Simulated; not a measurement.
A set of cells, compared by their band gap.

Cell A: BN (zinc blende, F-43m), 64 atoms in the cell, the relaxed perfect crystal repeated, atoms not moved again, k-point mesh 3×3×3 on the run's own vectors.

Cell B: a supercell of 64 sites of BN (zinc blende, F-43m) with one empty N site amid 4 B; one empty B site amid 4 N; the closest two of these centres are 1.6 Å apart; spin state with PBE: run without spin, k-point mesh 3×3×3.
```yaml
crystal:
  lattice:
    - [7.24945, 0.00000, 0.00000]
    - [0.00000, 7.24945, 0.00000]
    - [0.00000, 0.00000, 7.24945]
  atoms:
    - { symbol: B, position: [0.99943, 0.99943, 0.99943] }
    - { symbol: N, position: [0.12514, 0.12514, 0.12514] }
    - { symbol: B, position: [0.00187, 0.25107, 0.25107] }
    - { symbol: N, position: [0.12536, 0.37645, 0.37645] }
    - { symbol: B, position: [0.25107, 0.00187, 0.25107] }
    - { symbol: N, position: [0.37645, 0.12536, 0.37645] }
    - { symbol: B, position: [0.25107, 0.25107, 0.00187] }
    - { symbol: N, position: [0.37645, 0.37645, 0.12536] }
    - { symbol: B, position: [0.00301, 0.00301, 0.49520] }
    - { symbol: N, position: [0.12214, 0.12214, 0.62504] }
    - { symbol: B, position: [0.00293, 0.24609, 0.75185] }
    - { symbol: N, position: [0.12346, 0.37424, 0.87704] }
    - { symbol: B, position: [0.24609, 0.00293, 0.75185] }
    - { symbol: N, position: [0.37424, 0.12346, 0.87704] }
    - { symbol: B, position: [0.25624, 0.25624, 0.50392] }
    - { symbol: N, position: [0.36706, 0.36706, 0.63547] }
    - { symbol: B, position: [0.00301, 0.49520, 0.00301] }
    - { symbol: N, position: [0.12214, 0.62504, 0.12214] }
    - { symbol: B, position: [0.00293, 0.75185, 0.24609] }
    - { symbol: N, position: [0.12346, 0.87704, 0.37424] }
    - { symbol: B, position: [0.25624, 0.50392, 0.25624] }
    - { symbol: N, position: [0.36706, 0.63547, 0.36706] }
    - { symbol: B, position: [0.24609, 0.75185, 0.00293] }
    - { symbol: N, position: [0.37424, 0.87704, 0.12346] }
    - { symbol: B, position: [0.00254, 0.50076, 0.50076] }
    - { symbol: N, position: [0.12508, 0.62410, 0.62410] }
    - { symbol: B, position: [0.00079, 0.74645, 0.74645] }
    - { symbol: N, position: [0.12245, 0.87371, 0.87371] }
    - { symbol: B, position: [0.25329, 0.49477, 0.74439] }
    - { symbol: N, position: [0.37615, 0.62497, 0.87325] }
    - { symbol: B, position: [0.25329, 0.74439, 0.49477] }
    - { symbol: N, position: [0.37615, 0.87325, 0.62497] }
    - { symbol: B, position: [0.49520, 0.00301, 0.00301] }
    - { symbol: N, position: [0.62504, 0.12214, 0.12214] }
    - { symbol: B, position: [0.50392, 0.25624, 0.25624] }
    - { symbol: N, position: [0.63547, 0.36706, 0.36706] }
    - { symbol: B, position: [0.75185, 0.00293, 0.24609] }
    - { symbol: N, position: [0.87704, 0.12346, 0.37424] }
    - { symbol: B, position: [0.75185, 0.24609, 0.00293] }
    - { symbol: N, position: [0.87704, 0.37424, 0.12346] }
    - { symbol: B, position: [0.50076, 0.00254, 0.50076] }
    - { symbol: N, position: [0.62410, 0.12508, 0.62410] }
    - { symbol: B, position: [0.49477, 0.25329, 0.74439] }
    - { symbol: N, position: [0.62497, 0.37615, 0.87325] }
    - { symbol: B, position: [0.74645, 0.00079, 0.74645] }
    - { symbol: N, position: [0.87371, 0.12245, 0.87371] }
    - { symbol: B, position: [0.74439, 0.25329, 0.49477] }
    - { symbol: N, position: [0.87325, 0.37615, 0.62497] }
    - { symbol: B, position: [0.50076, 0.50076, 0.00254] }
    - { symbol: N, position: [0.62410, 0.62410, 0.12508] }
    - { symbol: B, position: [0.49477, 0.74439, 0.25329] }
    - { symbol: N, position: [0.62497, 0.87325, 0.37615] }
    - { symbol: B, position: [0.74439, 0.49477, 0.25329] }
    - { symbol: N, position: [0.87325, 0.62497, 0.37615] }
    - { symbol: B, position: [0.74645, 0.74645, 0.00079] }
    - { symbol: N, position: [0.87371, 0.87371, 0.12245] }
    - { symbol: B, position: [0.47153, 0.77458, 0.77458] }
    - { symbol: N, position: [0.62367, 0.87077, 0.87077] }
    - { symbol: B, position: [0.77458, 0.47153, 0.77458] }
    - { symbol: N, position: [0.87077, 0.62367, 0.87077] }
    - { symbol: B, position: [0.77458, 0.77458, 0.47153] }
    - { symbol: N, position: [0.87077, 0.87077, 0.62367] }
```

Plane-wave PAW calculations with the program, its default PAW set, cutoff 420 eV, 500 eV for r2SCAN. The structures are at rest with PBE, within the held lattices; other levels are single points on them. Neutral cells; Fermi-Dirac smearing of at most 0.05 eV in the solids, energies taken to zero width. The lattices are those relaxed with PBE, so at other levels the solids can be strained, which adds to the spread. Larger cells are relaxed from a start prepared with the learned potential CHGNet, on a coarser mesh till forces fall under 0.03 eV/Å, which some starts already meet. Cells are local rest points, mostly with their start's symmetry. Values are for these cell sizes. A dispersion term ran beside these levels; it doesn't touch the electrons. Gaps are highest filled to lowest empty Kohn-Sham level on the run's k-point mesh, states of defects and surfaces included; edges off the mesh make the true gap smaller, and under 0.08 eV counts as none; a gap is called direct where the least direct separation is within 0.02 eV of it.

**Question.** Give the band gap (eV) at the level HSE06, cell by cell.

**Answer.** 
```csv
cell,HSE06
A,5.78
B,1.33
```

With HSE06 the value of A exceeds that of B by 4.45 eV.

**Question.** And at the other levels?

**Answer.** 
| cell | r2SCAN |
|---|---|
| A | 4.99 |
| B | 0.52 |

With r2SCAN the value of A exceeds that of B by 4.47 eV.
